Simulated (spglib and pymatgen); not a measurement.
Tl₉BiTe₆: one structure

This cell was written in a non-standard basis with a shifted origin.

```cif
data_BiTe6Tl9
_chemical_formula_sum 'Bi1 Te6 Tl9'
_space_group_name_H-M_alt 'P 1'
_space_group_IT_number 1
_cell_length_a 9.22475
_cell_length_b 8.96485
_cell_length_c 15.67906
_cell_angle_alpha 149.055
_cell_angle_beta 126.040
_cell_angle_gamma 60.928
loop_
_space_group_symop_operation_xyz
  'x, y, z'
loop_
_atom_site_label
_atom_site_type_symbol
_atom_site_fract_x
_atom_site_fract_y
_atom_site_fract_z
_atom_site_occupancy
Bi1 Bi 0.03338 0.51743 0.22959 1
Te1 Te 0.79527 0.99365 0.46770 1
Te2 Te 0.27149 0.04121 0.99148 1
Te3 Te 0.88031 0.68806 0.07652 1
Te4 Te 0.70968 0.04066 0.90589 1
Te5 Te 0.35708 0.99420 0.55329 1
Te6 Te 0.18645 0.34680 0.38266 1
Tl1 Tl 0.22876 0.04030 0.74141 1
Tl2 Tl 0.83800 0.99456 0.71777 1
Tl3 Tl 0.02233 0.33464 0.53498 1
Tl4 Tl 0.04443 0.70022 0.92420 1
Tl5 Tl 0.72799 0.33310 0.24064 1
Tl6 Tl 0.33877 0.70176 0.21854 1
Tl7 Tl 0.54520 0.40742 0.42497 1
Tl8 Tl 0.53338 0.51743 0.72959 1
Tl9 Tl 0.52156 0.62744 0.03421 1
```

**Question.** Find the space group, the conventional cell and the occupied Wyckoff positions.

**Answer.** Tetragonal, point group 4/m, Pearson symbol tI32; the primitive cell holds 16 atoms. Sites, in one of the equivalent choices of origin:

Space group I4/m (No. 87); a = b = 8.9649 Å, c = 13.4032 Å, α = β = γ = 90.00°

| atom | site | symmetry | x | y | z |
|---|---|---|---|---|---|
| Tl | 16i | 1 | 0.3528 | 0.1464 | 0.1582 |
| Tl | 2a | 4/m.. | 0.0000 | 0.0000 | 0.0000 |
| Bi | 2b | 4/m.. | 0.0000 | 0.0000 | 0.5000 |
| Te | 4e | 4.. | 0.0000 | 0.0000 | 0.2619 |
| Te | 8h | m.. | 0.1763 | 0.3469 | 0.0000 |

Coordinates from mp-34361 of the Materials Project (computed, not measured). Worked out with spglib and pymatgen to 0.01 Å.
